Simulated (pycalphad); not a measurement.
Phase fractions of Al-19.53Mg (wt.%)

CALPHAD calculation (pycalphad, COST 507 light-alloy database (1999)), 1 atm. The database dates from 1999; later assessments differ in places, in temperatures and in the compounds included. Amounts are mole fractions of atoms. Diffusion is slow at the low end, where real alloys seldom reach equilibrium.

| T (K) | liquid | fcc | ALMG_BETA |
|---|---|---|---|
| 850 | 1.000 | - | - |
| 800 | 0.737 | 0.263 | - |
| 750 | 0.392 | 0.608 | - |
| 700 | - | 0.736 | 0.264 |
| 650 | - | … | … |
| 600 | - | 0.589 | 0.411 |
| 550 | - | 0.546 | 0.454 |
| 500 | - | 0.516 | 0.484 |
| 450 | - | … | … |
| 400 | - | 0.478 | 0.522 |
| 350 | - | 0.467 | 0.533 |

Problem. Some entries are withheld; supply them.

Solution. 
- 650, fcc: 0.649
- 650, ALMG_BETA: 0.351
- 450, fcc: 0.494
- 450, ALMG_BETA: 0.506

Database names, with the compositions (at.%) that they take in these runs: ALMG_BETA: Al 61 Mg 39.
